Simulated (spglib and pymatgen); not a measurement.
This cell was written in a non-standard basis with a shifted origin.

```
Ba2EuNbO6
1.0
    4.29140    -3.99605     1.70813
   -5.88782    -1.17807     1.11713
    4.81124    -9.34533    -1.19312
Ba Eu Nb O
2 1 1 6
Direct
  0.55622   0.63780   0.56796
  0.05622   0.13780   0.06796
  0.80622   0.88780   0.81796
  0.30622   0.38780   0.31796
  0.54020   0.15382   0.08398
  0.07224   0.15382   0.55194
  0.00816   0.62178   0.08398
  0.54020   0.62178   0.08398
  0.07224   0.62178   0.55194
  0.60428   0.15382   0.55194
```

Q: Find the space group, the conventional cell and the occupied Wyckoff positions.

A: Cubic, point group m-3m, Pearson symbol cF40; the primitive cell holds 10 atoms. Sites, in one of the equivalent choices of origin:

Space group Fm-3m (No. 225); a = b = c = 8.6374 Å, α = β = γ = 90.00°

```tsv
atom	site	symmetry	x	y	z
Ba	8c	-43m	0.2500	0.2500	0.2500
Eu	4b	m-3m	0.5000	0.5000	0.5000
Nb	4a	m-3m	0.0000	0.0000	0.0000
O	24e	4m.m	0.0000	0.0000	0.2340
```

Structure: Materials Project mp-22279, relaxed with DFT. By spglib and pymatgen, symprec 0.01 Å.
